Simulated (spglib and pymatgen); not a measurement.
**Yb4Mn2Sn5 structure problem**

An unreduced description of a crystal follows.

```cif
data_Mn2Sn5Yb4
_chemical_formula_sum 'Mn2 Sn5 Yb4'
_space_group_name_H-M_alt 'P 1'
_space_group_IT_number 1
_cell_length_a 4.62132
_cell_length_b 7.69441
_cell_length_c 9.79177
_cell_angle_alpha 57.999
_cell_angle_beta 103.649
_cell_angle_gamma 90.000
loop_
_space_group_symop_operation_xyz
  'x, y, z'
loop_
_atom_site_label
_atom_site_type_symbol
_atom_site_fract_x
_atom_site_fract_y
_atom_site_fract_z
_atom_site_occupancy
Mn1 Mn 0.76387 0.76713 0.34498 1
Mn2 Mn 0.31589 0.44037 0.44902 1
Sn1 Sn 0.61064 0.12358 0.03852 1
Sn2 Sn 0.53988 0.60375 0.89700 1
Sn3 Sn 0.46912 0.08392 0.75548 1
Sn4 Sn 0.34394 0.75153 0.50512 1
Sn5 Sn 0.73582 0.45597 0.28888 1
Yb1 Yb 0.11937 0.80798 0.05598 1
Yb2 Yb 0.19014 0.24081 0.19752 1
Yb3 Yb 0.96039 0.39952 0.73802 1
Yb4 Yb 0.88962 0.96669 0.59648 1
```

Determine the space group and list the independent atoms.

Monoclinic, point group 2/m, Pearson symbol mS22; the primitive cell holds 11 atoms. Sites, in one of the equivalent choices of origin:

Space group C2/m (No. 12); a = 16.720 Å, b = 4.621 Å, c = 7.694 Å, α = γ = 90.00°, β = 107.44°

```csv
atom,site,symmetry,x,y,z
Yb,4i,m,0.0795,0.0000,0.8632
Yb,4i,m,0.1503,0.0000,0.4376
Mn,4i,m,0.2240,0.5000,0.1114
Sn,4i,m,0.0708,0.5000,0.1613
Sn,4i,m,0.3041,0.0000,0.2559
Sn,2d,2/m,0.0000,0.5000,0.5000
```

Structure: Materials Project mp-567248, relaxed with DFT. Analysis: spglib and pymatgen, 0.01 Å.
